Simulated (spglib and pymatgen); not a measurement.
This cell was written in a non-standard basis with a shifted origin.

```yaml
crystal:
  lattice:
    - [14.82226, 1.12306, -2.52229]
    - [6.79115, 0.82664, 10.23451]
    - [8.18686, -2.04561, 2.13659]
  atoms:
    - { symbol: P, position: [0.93841, 0.03635, 0.73040] }
    - { symbol: P, position: [0.93841, 0.56181, 0.67948] }
    - { symbol: P, position: [0.93841, 0.56181, 0.20494] }
    - { symbol: P, position: [0.93841, 0.03635, 0.20494] }
    - { symbol: P, position: [0.41295, 0.03635, 0.25586] }
    - { symbol: P, position: [0.46387, 0.56181, 0.15402] }
    - { symbol: Pd, position: [0.28579, 0.29908, 0.51018] }
    - { symbol: Pd, position: [0.59103, 0.95170, 0.24708] }
    - { symbol: Pd, position: [0.93841, 0.29908, 0.55232] }
    - { symbol: Pd, position: [0.71129, 0.68552, 0.88630] }
    - { symbol: Pd, position: [0.93841, 0.95170, 0.55232] }
    - { symbol: Pd, position: [0.16553, 0.91264, 0.52358] }
    - { symbol: Pd, position: [0.16553, 0.13976, 0.52358] }
    - { symbol: Pd, position: [0.71129, 0.45840, 0.88630] }
    - { symbol: Pd, position: [0.59103, 0.95170, 0.89970] }
    - { symbol: Pd, position: [0.16553, 0.91264, 0.97782] }
    - { symbol: Pd, position: [0.28579, 0.64646, 0.16280] }
    - { symbol: Pd, position: [0.71129, 0.91264, 0.43206] }
    - { symbol: Pd, position: [0.59103, 0.29908, 0.55232] }
    - { symbol: Pd, position: [0.59103, 0.29908, 0.89970] }
    - { symbol: Pd, position: [0.28579, 0.29908, 0.85756] }
    - { symbol: Pd, position: [0.71129, 0.68552, 0.43206] }
    - { symbol: Pd, position: [0.28579, 0.64646, 0.51018] }
    - { symbol: Pd, position: [0.16553, 0.68552, 0.97782] }
    - { symbol: Pd, position: [0.93841, 0.64646, 0.85756] }
    - { symbol: Pd, position: [0.93841, 0.29908, 0.85756] }
    - { symbol: Pr, position: [0.43841, 0.54908, 0.70494] }
    - { symbol: Pr, position: [0.93841, 0.29908, 0.20494] }
    - { symbol: Pr, position: [0.43841, 0.04908, 0.70494] }
```

Q: Reduce this cell to its standard setting and name the space group.

A: Cubic, point group m-3m, Pearson symbol cF116; the primitive cell holds 29 atoms. Sites, in one of the equivalent choices of origin:

Space group Fm-3m (No. 225); a = 12.3105 Å, b = 12.3105 Å, c = 12.3105 Å, α = 90.00°, β = 90.00°, γ = 90.00°

| atom | site | symmetry | x | y | z |
|---|---|---|---|---|---|
| Pr | 8c | -43m | 0.2500 | 0.2500 | 0.2500 |
| Pr | 4a | m-3m | 0.0000 | 0.0000 | 0.0000 |
| P | 24e | 4m.m | 0.0000 | 0.0000 | 0.2627 |
| Pd | 32f | .3m | 0.3864 | 0.3864 | 0.3864 |
| Pd | 48h | m.m2 | 0.0000 | 0.1737 | 0.1737 |

Coordinates from mp-1209430 of the Materials Project (computed, not measured). Analysis: spglib and pymatgen, 0.01 Å.
